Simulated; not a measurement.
Input and output of a self-consistent single point for a (111) slab of Sr (cut from a parent of space group no. 225; 3 atoms in the cell).

Method of the run: PBE (plane waves, PAW).

The change in words: vacuum of 8 angstrom (first run: 14 Å); efield.axis: default → 3; efield.dipole_correction: default → true. Reference geometry:
```
Sr
1.0
    4.28631     0.00000     0.00000
    2.14316     3.71205     0.00000
    0.00000     0.00000    20.99951
Sr
3
Direct
  0.00000   0.00000   0.33334
  0.33333   0.33333   0.50000
  0.66667   0.66667   0.66666
```

Reference input (self-consistent single point, DFT, PBE, plane waves, default PAW files): basis.ecutwfc = 420 eV; kpoints.mp_grid.grid = 8 8 1; hamiltonian.xc = pbe; hamiltonian.pseudopotentials = {kind: paw} (the program's default PAW files); scf.occupations.method = fermi_dirac; scf.occupations.width = 0.1 eV. This run's input differs from it in these lines:

Input for the program:
```diff
@@ -4,7 +4,7 @@
     - [2.14315600, 3.71205500, 0.00000000]
-    - [0.00000000, 0.00000000, 20.99951100]
+    - [0.00000000, 0.00000000, 14.99951500]
   atoms:
-    - { symbol: Sr, position: [0.00000000, 0.00000000, 0.33334100] }
-    - { symbol: Sr, position: [0.33333300, 0.33333300, 0.49999800] }
-    - { symbol: Sr, position: [0.66666700, 0.66666700, 0.66665900] }
+    - { symbol: Sr, position: [0.00000000, 0.00000000, 0.26667500] }
+    - { symbol: Sr, position: [0.33333300, 0.33333300, 0.49999700] }
+    - { symbol: Sr, position: [0.66666700, 0.66666700, 0.73332500] }
 basis:
@@ -16,2 +16,5 @@
   pseudopotentials: { kind: paw }
+efield:
+  axis: 3
+  dipole_correction: true
 scf:
@@ -21,3 +24,2 @@
   eigenvalues: true
-  stress: true
```

The program printed (abridged):

```
SCF iter   1: F=—  HF=-10632.086478 eV  |F-HF|=—  |Δ(HF+E_count)|=         —  Δρ=2.30e-3  dr2=2.65e-1  ethr=1.77e-3  p=-0.000 e·Å  D=-7.69e-7 V/Å  ΔV_dip=0.00 eV  dr2_dipole=1.70e-7  V_vac-E_F(+/−)=2.24/2.32 eV  ⟨swp⟩=10.7  Hψ=2726  notcnv=0
all-band conjugate gradients solve this SCF's bands
efield: sawtooth ramp at fractional position 0.9500 (placed from the atoms, in the widest stretch of the axis that holds none …
   [... lines left out ...]
WARN: efield: at this solve's end the planar-averaged density reaches 7.08e-3 e/Å³ inside the ramp window [0.8833, 0.1167] (bound 1e-5 e/Å³) …
SCF 1 converged in 7 iterations: F = -10632.071546 eV  dr2 = 4.19e-8
Free energy (F): -10632.071546 eV
Internal energy: -10631.945093 eV  (E = F + TS)
E sigma→0 (E₀):  -10632.008319 eV
Entropy (-TS):   -0.126454 eV (-42.151 meV/atom)
Fermi energy:    2.873731 eV
Dipole field:    D = -0.000011 V/Å  (p = -0.000015 e·Å, saw-weighted, corrected)
Work function:   Φ+ = withheld (plateau slope 1.2e0 eV/Å)   Φ− = withheld (plateau slope 9.4e-1 eV/Å)
Levels:          The Fermi level and band energies are counted from a zero that moves with the ramp; work functions are not
Vacuum region:   at the solve's end the planar-averaged density reaches 7.08e-3 e/Å³ inside the ramp window [0.8833, 0.1167] (bound 1e-5 e/Å³)
--- Forces (eV/Å), atoms counted from 1 ---
  atom   1  Sr    -0.00000000     0.00000000     0.07600048
  atom   2  Sr     0.00000000    -0.00000000     0.00005959
  atom   3  Sr    -0.00000000    -0.00000000    -0.07605564
```

The run converged in 7 iterations. Against the reference run the free energy drops by 7.0 meV/atom and the largest force hardly changes (0.077 to 0.076 eV/Å).

The starting cell has typed, rounded lattice constants, without a prior relaxation at this level. The slab is cut from that crystal, and its faces are unrelaxed. Its lattice was rescaled by up to half a per cent.
